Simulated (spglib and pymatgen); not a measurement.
Space group P2₁/c (No. 14); a = 10.419 Å, b = 6.411 Å, c = 13.124 Å, α = γ = 90.00°, β = 104.62°

```csv
atom,site,symmetry,x,y,z
Rb,4e,1,0.7492,0.1427,0.0080
Rb,4e,1,0.0279,0.2146,0.3591
Rb,4e,1,0.4048,0.0634,0.3040
B,4e,1,0.2342,0.3832,0.1278
S,4e,1,0.7140,0.0764,0.2663
S,4e,1,0.0903,0.2140,0.1221
S,4e,1,0.3307,0.3536,0.0299
```

Problem. Decompose the zone-centre vibrations into irreducible representations and say which are IR or Raman active.

Solution. Point group 2/m, 28 atoms in the primitive cell, 84 modes. Γ = 21Ag + 21Bg + 21Au + 21Bu. Acoustic: Au + 2Bu. IR active: 20Au + 19Bu. Raman active: 21Ag + 21Bg. Silent: none. (Labels as in phonopy's character tables, standard setting.)

Problem. Which tensor components does the point group allow?

Solution. 
| Item | Result |
|---|---|
| Point group | 2/m |
| Centre of inversion | yes |
| Chiral (Sohncke) group | no |
| Spontaneous polarisation | forbidden |
| Dielectric tensor | 4 independent; non-zero ε11, ε22, ε33, ε13 |
| Piezoelectric tensor | all zero |
| Elastic tensor | 13 independent; non-zero C11, C12, C13, C15, C22, C23, C25, C33, C35, C44, C46, C55, C66 |

(Cartesian frame: b along y, a along x; Voigt indices.)

Structure: Materials Project mp-29977, relaxed with DFT. (spglib and pymatgen; tolerance 0.01 Å.)
